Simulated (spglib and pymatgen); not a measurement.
# Ti$_{2}$CS in P6₃/mmc

Space group P6₃/mmc (No. 194); a = b = 3.2054 Å, c = 11.2256 Å, α = β = 90.00°, γ = 120.00°

```json
[
 {"atom": "Ti", "site": "4f", "symmetry": "3m.", "x": "0.3333", "y": "0.6667", "z": "0.0992"},
 {"atom": "C", "site": "2a", "symmetry": "-3m.", "x": "0.0000", "y": "0.0000", "z": "0.0000"},
 {"atom": "S", "site": "2d", "symmetry": "-6m2", "x": "0.6667", "y": "0.3333", "z": "0.2500"}
]
```

In the conventional cell, repeated periodically, the C atom at (0.0000, 0.0000, 0.0000) of the first cell is removed; no atom relaxes.

**Question.** Give the symmetry of the changed crystal and its independent sites.

**Answer.** Trigonal, point group -3m (order 12, from 24), Pearson symbol hP7. Sites in one of the equivalent settings:

Space group P-3m1 (No. 164); a = b = 3.205 Å, c = 11.226 Å, α = β = 90.00°, γ = 120.00°

```json
[
 {"atom": "Ti", "site": "2d", "symmetry": "3m.", "x": "0.3333", "y": "0.6667", "z": "0.4008"},
 {"atom": "Ti", "site": "2d", "symmetry": "3m.", "x": "0.3333", "y": "0.6667", "z": "0.0992"},
 {"atom": "C", "site": "1b", "symmetry": "-3m.", "x": "0.0000", "y": "0.0000", "z": "0.5000"},
 {"atom": "S", "site": "2d", "symmetry": "3m.", "x": "0.6667", "y": "0.3333", "z": "0.2500"}
]
```

Structure: Materials Project mp-3732, relaxed with DFT. Analysis: spglib and pymatgen, 0.01 Å.
